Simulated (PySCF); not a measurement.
Gas-phase reaction: Si + 2 SiHF + 2 H2SiO → SiF2(OH)2 + 4 SiH

Computed with PySCF (xtb for GFN2) and rigid-rotor harmonic-oscillator thermochemistry at 1 bar. † marks an energy on the PBE0/def2-TZVP geometry and frequencies; other levels use their own. CCSD(T) freezes the core. 6-31G* has spherical d functions here. Open shells (unrestricted): Si (multiplicity 3, electronic degeneracy 9), SiH (multiplicity 2, electronic degeneracy 4); the rest are closed-shell singlets. GFN2 has no spin-polarisation term. Spin-orbit splitting is ignored; it lowers the true energy and changes the entropy of Si, SiH. B3LYP is the form with VWN-RPA correlation. No R ln 2 is added for the mirror-image form of SiF2(OH)2. SiHF, H2SiO, SiF2(OH)2: computed as isolated molecules; such fragments, hydroxides, amides, oligomers or adducts are transient or little studied in the gas. CCSD(T) isn't extrapolated to the basis-set limit; its ΔH°(298 K) is 34.3 kJ in def2-SVP and 44.0 kJ in def2-TZVPP. The harmonic model lacks anharmonicity and excited electronic states, which grow with temperature; levels with a mode under 35 cm⁻¹ are left out. Internal rotation in SiF2(OH)2 is treated as a harmonic vibration of one conformer, which makes the entropy rough. Warning, large T1 diagnostic: H2SiO (CCSD(T)/def2-SVP†).

ΔH° and ΔS° at 298 K: B3LYP/6-31G* 63 kJ, 4 J/K; B3LYP/def2-TZVP† 72 kJ, 2 J/K; CCSD(T)/def2-SVP† 34 kJ, 2 J/K; GFN2-xTB 594 kJ, 9 J/K; HF/6-31G* -99 kJ, 7 J/K; M06-2X/def2-TZVP† 24 kJ, 2 J/K.

With the heat capacities included, give log10 K (1 bar) at 600, 800, 1800, 2000, 2500 K from B3LYP/6-31G*, B3LYP/def2-TZVP†, CCSD(T)/def2-SVP†, GFN2-xTB, HF/6-31G*, M06-2X/def2-TZVP†.


| T (K) | B3LYP/6-31G* | B3LYP/def2-TZVP† | CCSD(T)/def2-SVP† | GFN2-xTB | HF/6-31G* | M06-2X/def2-TZVP† |
|---|---|---|---|---|---|---|
| 600 | -5.1 | -5.9 | -2.6 | -51.0 | 9.3 | -1.7 |
| 800 | -3.5 | -4.2 | -1.7 | -37.9 | 7.3 | -1.0 |
| 1800 | -0.8 | -1.2 | -0.1 | -15.9 | 4.2 | 0.2 |
| 2000 | -0.6 | -0.9 | 0.1 | -14.1 | 4.0 | 0.3 |
| 2500 | -0.2 | -0.5 | 0.3 | -10.9 | 3.6 | 0.5 |
